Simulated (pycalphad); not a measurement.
CALPHAD calculation (pycalphad, COST 507 light-alloy database (1999)), 1 atm. These are 1990s assessments: newer ones move some temperatures and phases. Phase fractions are per mole of atoms.

Question: Give the equilibrium state of Zn-78.6Sn (at.%) at 380 K.

Answer: bct (Sn), fraction 0.789, with 99.68 Sn at.%; hcp (Zn), fraction 0.211, with <0.01 Sn at.%.

Question: Give the equilibrium state of Zn-78.6Sn (at.%) at 480 K.

Answer: liquid, fraction 0.923, with 85.1 Sn at.%; hcp (Zn), fraction 0.077, with 0.05 Sn at.%.
